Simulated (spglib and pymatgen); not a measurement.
Space group P2₁/c (No. 14); a = 5.612 Å, b = 3.879 Å, c = 5.479 Å, α = γ = 90.00°, β = 104.01°

```
atom  site  symmetry       x       y       z
----  ----  --------  ------  ------  ------
Ag      2d        -1  0.5000  0.0000  0.5000
Au      2a        -1  0.0000  0.0000  0.0000
O       4e         1  0.2002  0.2943  0.2774
```

### Question
List all atoms of the conventional cell.

### Answer
8 atoms, in fractional coordinates:

| atom | x | y | z |
|---|---|---|---|
| Ag | 0.5000 | 0.0000 | 0.5000 |
| Ag | 0.5000 | 0.5000 | 0.0000 |
| Au | 0.0000 | 0.0000 | 0.0000 |
| Au | 0.0000 | 0.5000 | 0.5000 |
| O | 0.2002 | 0.2057 | 0.7774 |
| O | 0.2002 | 0.2943 | 0.2774 |
| O | 0.7998 | 0.7057 | 0.7226 |
| O | 0.7998 | 0.7943 | 0.2226 |

The structure is the DFT-relaxed one (GGA, GGA+U or r2SCAN) of Materials Project entry mp-996983. By spglib and pymatgen, symprec 0.01 Å.
